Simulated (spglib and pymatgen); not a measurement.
```cif
data_Ge8Ho4Ni4
_chemical_formula_sum 'Ho4 Ni4 Ge8'
_space_group_name_H-M_alt 'Cmcm'
_space_group_IT_number 63
_space_group_name_Hall '-C 2c 2'
_cell_length_a 4.05971
_cell_length_b 16.75003
_cell_length_c 4.07975
_cell_angle_alpha 90.000
_cell_angle_beta 90.000
_cell_angle_gamma 90.000
loop_
_atom_site_label
_atom_site_type_symbol
_atom_site_symmetry_multiplicity
_atom_site_Wyckoff_symbol
_atom_site_fract_x
_atom_site_fract_y
_atom_site_fract_z
_atom_site_occupancy
Ho1 Ho 4 c 0.00000 0.10823 0.75000 1
Ni1 Ni 4 c 0.00000 0.67768 0.25000 1
Ge1 Ge 4 c 0.00000 0.25070 0.25000 1
Ge2 Ge 4 c 0.00000 0.54198 0.25000 1
```

Problem. Which lines does a powder of this crystal give with Cu Kα radiation (λ = 1.54184 Å)?

Solution. Simulated powder pattern, Cu Kα, λ = 1.54184 Å (kinematic, ideal powder, no thermal factors, no anomalous dispersion; the 30 strongest lines at most, above 1 %, up to 2θ = 90°):

```json
[
 {"2θ (°)": "21.22", "d (Å)": "4.188", "I/Imax (%)": "3.3", "hkl": "(040)"},
 {"2θ (°)": "24.27", "d (Å)": "3.668", "I/Imax (%)": "9.0", "hkl": "(021)"},
 {"2θ (°)": "27.16", "d (Å)": "3.283", "I/Imax (%)": "5.4", "hkl": "(130)"},
 {"2θ (°)": "30.59", "d (Å)": "2.922", "I/Imax (%)": "4.2", "hkl": "(041)"},
 {"2θ (°)": "31.55", "d (Å)": "2.836", "I/Imax (%)": "22", "hkl": "(111)"},
 {"2θ (°)": "32.06", "d (Å)": "2.792", "I/Imax (%)": "5.9", "hkl": "(060)"},
 {"2θ (°)": "34.72", "d (Å)": "2.584", "I/Imax (%)": "39", "hkl": "(150)"},
 {"2θ (°)": "35.08", "d (Å)": "2.558", "I/Imax (%)": "100", "hkl": "(131)"},
 {"2θ (°)": "39.10", "d (Å)": "2.304", "I/Imax (%)": "29", "hkl": "(061)"},
 {"2θ (°)": "41.36", "d (Å)": "2.183", "I/Imax (%)": "6.9", "hkl": "(151)"},
 {"2θ (°)": "44.41", "d (Å)": "2.040", "I/Imax (%)": "27", "hkl": "(002)"},
 {"2θ (°)": "44.64", "d (Å)": "2.030", "I/Imax (%)": "27", "hkl": "(200)"},
 {"2θ (°)": "48.89", "d (Å)": "1.863", "I/Imax (%)": "14", "hkl": "(081)"},
 {"2θ (°)": "51.45", "d (Å)": "1.776", "I/Imax (%)": "2.7", "hkl": "(221)"},
 {"2θ (°)": "54.22", "d (Å)": "1.692", "I/Imax (%)": "15", "hkl": "(190)"},
 {"2θ (°)": "55.82", "d (Å)": "1.647", "I/Imax (%)": "2.6", "hkl": "(062)"},
 {"2θ (°)": "56.01", "d (Å)": "1.642", "I/Imax (%)": "2.5", "hkl": "(260)"},
 {"2θ (°)": "57.57", "d (Å)": "1.601", "I/Imax (%)": "18", "hkl": "(152)"},
 {"2θ (°)": "60.82", "d (Å)": "1.523", "I/Imax (%)": "16", "hkl": "(261)"},
 {"2θ (°)": "64.79", "d (Å)": "1.439", "I/Imax (%)": "17", "hkl": "(202)"},
 {"2θ (°)": "68.35", "d (Å)": "1.372", "I/Imax (%)": "10.0", "hkl": "(281)"},
 {"2θ (°)": "69.89", "d (Å)": "1.346", "I/Imax (%)": "10", "hkl": "(1 11 1)"},
 {"2θ (°)": "72.60", "d (Å)": "1.302", "I/Imax (%)": "12", "hkl": "(192)"},
 {"2θ (°)": "75.70", "d (Å)": "1.256", "I/Imax (%)": "11", "hkl": "(133)"},
 {"2θ (°)": "75.82", "d (Å)": "1.255", "I/Imax (%)": "4.0", "hkl": "(350)"},
 {"2θ (°)": "76.03", "d (Å)": "1.252", "I/Imax (%)": "11", "hkl": "(331)"},
 {"2θ (°)": "78.18", "d (Å)": "1.223", "I/Imax (%)": "3.8", "hkl": "(063)"},
 {"2θ (°)": "80.23", "d (Å)": "1.196", "I/Imax (%)": "4.4", "hkl": "(0 14 0)"},
 {"2θ (°)": "85.06", "d (Å)": "1.140", "I/Imax (%)": "2.8", "hkl": "(083)"},
 {"2θ (°)": "89.56", "d (Å)": "1.094", "I/Imax (%)": "3.6", "hkl": "(390)"}
]
```

Structure: Materials Project mp-974399, relaxed with DFT. Worked out with spglib and pymatgen to 0.01 Å.
